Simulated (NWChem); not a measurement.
# C₂H₆O₂Si; SMILES O=CCO[SiH3]

```xyz
11

O     -0.7800     2.3768     0.0000
C      0.3639     1.9959     0.0000
C      0.8036     0.5431     0.0000
O     -0.2974    -0.3226     0.0000
Si    -0.1533    -1.9818     0.0000
H      1.2222     2.7081     0.0000
H      1.4516     0.3981     0.8838
H      1.4516     0.3981    -0.8838
H     -1.5323    -2.5173     0.0000
H      0.5838    -2.4546     1.2067
H      0.5838    -2.4546    -1.2067
```
Atoms are numbered in this order, from 1.

All runs: NWChem. Geometry: optimised at B3LYP/6-31G* (spherical d). Hybrids' shares of exact exchange are those that their runs print; pure functionals count as 0. The functionals differ in more than this share.

```csv
row,share of exact exchange,highest occupied level (eV)
PBE/def2-TZVP,0.00,-6.04
TPSSh/def2-TZVP,0.10,withheld
B3LYP/def2-TZVP,0.20,-7.42
PBE0/def2-TZVP,0.25,-7.64
```

Task: Fit a straight line of the last column on the one before it, predict the withheld value, and compare with the run.

Result: 
1. Means of the 3 shown rows: x = 0.150, y = -7.033. Slope Σ(x − x̄)(y − ȳ)/Σ(x − x̄)² = -0.2290/0.03500 = -6.543; intercept -6.052.
2. The shown rows scatter about the line by 0.045 (root mean square); the largest residual is -0.06, at B3LYP/def2-TZVP.
3. At x = 0.10 (TPSSh/def2-TZVP; inside the shown range) the line gives -6.71.
4. The run gives -6.78, -0.07 from the line, 1.6 times the scatter.
